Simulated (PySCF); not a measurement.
Gas-phase reaction: 2 SrCl2 + F2 ⇌ 2 SrF + 4 Cl

Method: PySCF energies plus ideal-gas RRHO corrections (1 bar). Table values come from the NASA 1993 polynomials. † marks an energy on the PBE0/def2-TZVP geometry and frequencies. CCSD(T) freezes the core. Open shells (unrestricted): SrF (multiplicity 2), Cl (multiplicity 2); the rest are closed-shell singlets. Spin-orbit splitting is ignored; it lowers the true energy and changes the entropy of Cl. Sr: scalar-relativistic def2 core potential, no spin-orbit coupling. CCSD(T) isn't extrapolated to the basis-set limit. The table's entry may be an old estimate for SrCl2, SrF (not checked at source).

CCSD(T)/def2-SVP† gives ΔH°(298 K) = 764.4 kJ.

Problem. What does HF/def2-TZVP† give, and where does the table lie?

Solution. HF/def2-TZVP†: 502.5 kJ. Table: 842.5 kJ.
